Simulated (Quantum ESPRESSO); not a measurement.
```yaml
crystal:
  lattice:
    - [0.00000, 5.53118, 5.53118]
    - [5.53118, 0.00000, 5.53118]
    - [5.53118, 5.53118, 0.00000]
  atoms:
    - { symbol: K, position: [0.50000, 0.50000, 0.50000] }
    - { symbol: Rb, position: [0.75000, 0.75000, 0.75000] }
    - { symbol: Rb, position: [0.25000, 0.25000, 0.25000] }
    - { symbol: In, position: [0.00000, 0.00000, 0.00000] }
    - { symbol: Cl, position: [0.77020, 0.22980, 0.22980] }
    - { symbol: Cl, position: [0.22980, 0.77020, 0.77020] }
    - { symbol: Cl, position: [0.22980, 0.77020, 0.22980] }
    - { symbol: Cl, position: [0.77020, 0.22980, 0.77020] }
    - { symbol: Cl, position: [0.22980, 0.22980, 0.77020] }
    - { symbol: Cl, position: [0.77020, 0.77020, 0.22980] }
```
The geometry is a computed Materials Project entry, not a measured one. It is KRb2InCl6 in Fm-3m; whether this form has been observed was not checked. Stability against distortions was not tested.

A lattice sum over point charges, one formal value an element (K +1, Rb +1, In +3, Cl -1), with no Sternheimer factor, costs far less than a self-consistent run. Taken along the main axis of each site's self-consistent tensor, it gives:

| site | V along that axis, point charges (a.u.) |
|---|---|
| Cl (atoms 5, 6, 7, 8, 9, 10) | 0.046 |

Q: How do the values of PBE PAW (JTH datasets; density from pw.x of a modified build of Quantum ESPRESSO, gradients reconstructed from it by a script) compare?

A: 
```tsv
site	Vzz, PAW (a.u.)	PAW over point charges
Cl	1.155	25
```
  Cores are frozen. Against all-electron runs on small test molecules, this scheme's |Vzz| missed by −3 to −9 % on Cl.
